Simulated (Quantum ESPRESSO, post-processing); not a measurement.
# Complex bands of LiZnF3 (cubic perovskite type) under compression and tension, part 2 of 2

Wanted: energy, gap and decay constants of LiZnF3 (cubic perovskite type) over a range of lattice constants.

Quantum ESPRESSO 7.5; plane-wave DFT, PBE, GBRV ultrasoft pseudopotentials.

So far. Step 6 (Ground state, a = 3.951 Å): The run needed 10 iterations to bring the estimated error under 1e-09 Ry.

The structure was built from a prototype and need not be the compound's stable phase.

**9. Complex bands with pwcond.x, a = 4.07 Å**

File a3.cbs.in:

```
&inputcond
  outdir = './out'
  prefixl = 'a3.scf'
  band_file = 'a3.cbs'
  ikind = 0
  ewind = 4.0
  epsproj = 1e-05
  nz1 = 7
  energy0 = 9.45
  denergy = -0.35
/
3
  0.00000000 0.00000000 1.00000000
  0.50000000 0.00000000 1.00000000
  0.50000000 0.50000000 1.00000000
31
```

Launch:

```bash
$ OMP_NUM_THREADS=1 mpirun -n 2 pwcond.x -in a3.cbs.in > a3.cbs.out
```

Run time: 39 s. Hardware: 2 MPI ranks of AMD EPYC 9R45, shared host; peak memory 0.16 GiB; 78 s of CPU time.

K across = (0, 0) in the cell's reciprocal vectors; values within 0.0025 1/Å of each other count once, columns are sorted by size at each energy, a dash where no further value was kept. Im kz of the slowest decaying states against energy, zero at the highest filled level of the SCF mesh:

```csv
energy (eV),decay 1 (Å⁻¹),decay 2 (Å⁻¹),decay 3 (Å⁻¹)
-1.05,0.475,0.528,0.74
-0.70,0.494,0.677,0.819
0.00,0.498,0.894,0.94
0.35,0.488,0.917,1.09
1.05,0.45,0.948,1.16
1.40,0.423,0.957,1.17
2.10,0.346,0.967,1.05
2.45,0.292,0.969,1.00
2.80,0.215,0.959,0.969
3.50,0.882,0.963,1.20
3.85,0.845,0.958,1.19
4.55,0.768,0.943,1.18
4.90,0.726,0.934,1.18
5.60,0.632,0.911,1.16
5.95,0.075,0.577,0.898
6.30,0.094,0.514,0.883
7.00,0.341,0.85,1.05
7.35,0.178,0.832,1.01
8.05,0.132,0.79,0.926
8.40,0.15,0.766,0.884
9.10,0.712,0.787,1.10
9.45,0.186,0.682,0.725
```

**10. Self-consistent run, a = 4.189 Å**

File a4.scf.in:

```
&control
  prefix = 'a4.scf'
  outdir = './out'
  pseudo_dir = './pseudo'
  calculation = 'scf'
  tprnfor = .true.
/
&system
  ibrav = 0
  nat = 5
  ntyp = 3
  ecutwfc = 40
  ecutrho = 200
  occupations = 'fixed'
  nbnd = 26
/
&electrons
  conv_thr = 1e-09
  mixing_beta = 0.6
  electron_maxstep = 120
/
ATOMIC_SPECIES
  Li  6.9400  li_pbe_v1.4.uspp.F.UPF
  F   18.9984  f_pbe_v1.4.uspp.F.UPF
  Zn  65.3800  zn_pbe_v1.uspp.F.UPF
CELL_PARAMETERS angstrom
  4.18900000000000 0.00000000000000 0.00000000000000
  0.00000000000000 4.18900000000000 0.00000000000000
  0.00000000000000 0.00000000000000 4.18900000000000
ATOMIC_POSITIONS crystal
  Li  0.000000000000 0.000000000000 0.000000000000
  F   0.500000000000 0.500000000000 0.000000000000
  Zn  0.500000000000 0.500000000000 0.500000000000
  F   0.500000000000 0.000000000000 0.500000000000
  F   0.000000000000 0.500000000000 0.500000000000
K_POINTS automatic
  6 6 6 0 0 0
```

Launch:

```bash
$ OMP_NUM_THREADS=1 mpirun -n 2 pw.x -nk 2 -in a4.scf.in > a4.scf.out
```

Elapsed: 4.2 s, on 2 MPI ranks; peak memory 0.22 GiB.

Numbers from this step:

```
free energy                          : -8465.9861 eV
valence top, on the run's zero       : 1.168 eV
conduction bottom, on the run's zero : 4.304 eV
gap by band count                    : 3.136 eV
```

**11. Complex bands with pwcond.x, a = 4.189 Å**

a4.cbs.in, as its differences from the input of step 9:

```diff
@@ -2,4 +2,4 @@
   outdir = './out'
-  prefixl = 'a3.scf'
-  band_file = 'a3.cbs'
+  prefixl = 'a4.scf'
+  band_file = 'a4.cbs'
   ikind = 0
```

Launch:

```bash
$ OMP_NUM_THREADS=1 mpirun -n 2 pwcond.x -in a4.cbs.in > a4.cbs.out
```

It took 43 s on 2 MPI ranks; peak memory 0.16 GiB; 86 s of CPU time.

K across = (0, 0) in the cell's reciprocal vectors; values within 0.0025 1/Å of each other count once, columns are sorted by size at each energy, a dash where no further value was kept. The Im kz of the slowest decaying states by energy, zero at the highest filled level of the SCF mesh:

```csv
energy (eV),decay 1 (Å⁻¹),decay 2 (Å⁻¹),decay 3 (Å⁻¹)
-1.05,0.337,0.575,0.606
-0.70,0.411,0.729,0.734
-0.35,0.444,0.807,0.874
0.00,0.456,0.856,1.03
0.35,0.456,0.891,1.11
0.70,0.446,0.916,1.14
1.05,0.429,0.934,1.16
1.40,0.405,0.948,1.10
1.75,0.373,0.958,1.04
2.10,0.332,0.964,0.995
2.45,0.277,0.958,0.968
2.80,0.199,0.923,0.97
3.15,0.89,0.969,1.21
3.50,0.857,0.966,1.21
3.85,0.824,0.962,1.21
4.20,0.788,0.956,1.2
4.55,0.75,0.949,1.19
4.90,0.71,0.94,1.19
5.25,0.665,0.93,1.18
5.60,0.025,0.615,0.919
5.95,0.102,0.558,0.906
6.30,0.109,0.491,0.892
6.65,0.07,0.408,0.876
7.00,0.291,0.859,1.06
7.35,0.841,1.02,1.16
7.70,0.109,0.821,0.986
8.05,0.168,0.799,0.95
8.40,0.169,0.776,0.913
8.75,0.119,0.75,0.873
9.10,0.115,0.723,0.83
9.45,0.238,0.692,0.78
```

**12. The series side by side**

Energy, gap and decay by lattice constant:

| a (Å) | energy over the lowest (eV a cell) | gap on the mesh (eV) | slowest κ at mid-gap (1/Å) | at k across | peak of κ at the zone centre (1/Å) |
| --- | --- | --- | --- | --- | --- |
| 3.714 | 1.107 | 3.00 | 0.415 | (1/2, 1/2) | - |
| 3.833 | 0.377 | 3.11 | 0.428 | the zone centre | - |
| 3.951 | 0.044 | 3.17 | 0.417 | the zone centre | - |
| 4.070 | 0.000 | 3.18 | 0.405 | the zone centre | - |
| 4.189 | 0.171 | 3.14 | 0.390 | the zone centre | - |

**13. Worked from the printed numbers**

Through 10 Å of barrier T ∝ exp(−2κd) is exp(−20 × 0.415) = 0.00025 at a = 3.714 Å and exp(−20 × 0.390) = 0.00041 at 4.189 Å, interfaces aside.

**14. Results**

```yaml
lattice_constant_of_least_energy: 4.030 Å
at_a_3p714_a_gap_slowest_decay_at_mid_gap: 3.00 eV, 0.415 1/Å
at_a_3p833_a_gap_slowest_decay_at_mid_gap: 3.11 eV, 0.428 1/Å
at_a_3p951_a_gap_slowest_decay_at_mid_gap: 3.17 eV, 0.417 1/Å
at_a_4p070_a_gap_slowest_decay_at_mid_gap: 3.18 eV, 0.405 1/Å
at_a_4p189_a_gap_slowest_decay_at_mid_gap: 3.14 eV, 0.390 1/Å
```

What this shows: At a = 4.070 Å, the point nearest the energy minimum, the gap is 3.18 eV and the slowest state decays with κ = 0.405 1/Å at mid-gap (PBE, GBRV ultrasoft). A third-order Birch-Murnaghan fit puts the least energy at a = 4.030 Å. As the lattice grows from 3.71 to 4.19 Å the gap changes direction (3.00 to 3.14 eV) and the slowest decay at mid-gap changes direction (0.415 to 0.390 1/Å). The slowest decay moves between points: (1/2, 1/2) at 3.71 Å, the zone centre at 3.83 Å, the zone centre at 3.95 Å, the zone centre at 4.07 Å and the zone centre at 4.19 Å. In a two-band model κ at mid-gap is 0.5123 √(m* E_g/4) with m* in electron masses; the values here ask for m* of 0.74 to 0.90, while κ/E_g runs from 0.124 to 0.138 1/(Å eV). κ at mid-gap is interpolated between grid points. Where the gap is indirect this mass is a fitting number, not a band mass. The cubic structure is imposed; its stability was not tested, and many such compounds tilt or take other structures. Only three points across the current were solved, and the gap is that of the SCF mesh. A semilocal gap is too small, and so are decay constants deep inside it.

[Logs are printed without paths, hosts, clocks, repeated set-up lines and the standing remarks that a program may print on its own settings, such as how far it seeks lower states.]

[Hosts, paths, dates, database ids (printed as entryN), source tags and the programs' standing remarks are cut or masked in the printed files.]

[Maps of the electrostatic potential energy from the unnamed code leave out the sawtooth potential of an applied field or a dipole correction, so their vacuum need not be flat; planar profiles and work functions include it.]
